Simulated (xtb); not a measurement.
CH6AlAsO, SMILES [OH][Al]([CH3])[AsH2]. All values are semi-empirical tight-binding results from xtb (GFN2-xTB unless named), good for trends rather than for accurate numbers. The structure is a stationary point at GFN2-xTB. The structure was generated by enumeration; whether it is a known compound was not checked. The values are those of a single conformer.

Optimised geometry:

Bonded distances (Å): Al1–As2 2.417, Al1–C5 2.003, Al1–O9 1.652, As2–H3 1.515, As2–H4 1.511, C5–H6 1.095, C5–H7 1.095, C5–H8 1.094, O9–H10 0.947. Bond angles (°): As2–Al1–C5 125.9, As2–Al1–O9 114.5, C5–Al1–O9 119.5, Al1–As2–H3 84.1, Al1–As2–H4 88.3, H3–As2–H4 88.8, Al1–C5–H6 112.0, Al1–C5–H7 111.1, Al1–C5–H8 113.6, H6–C5–H7 106.0, H6–C5–H8 106.7, H7–C5–H8 107.1, Al1–O9–H10 175.2.
Charge 0, spin multiplicity 1.

For metal compounds this method's bond lengths and energies can be far off.

Computed properties:
```json
{
 "orbital_gap": "3.54 eV",
 "zero_point_energy": "38.2 kcal/mol",
 "G − E(el) at 298.15 K (modified RRHO)": "17.0 kcal/mol"
}
```

Computed atomic charges and the Wiberg bond orders between heavy atoms:
charges (e) Al1 0.30, As2 0.05, H3 -0.03, H4 -0.03, C5 -0.22, H6 0.04, H7 0.04, H8 0.03, O9 -0.48, H10 0.30. Bond orders Al1–As2 1.03, Al1–C5 0.96, Al1–O9 1.34.
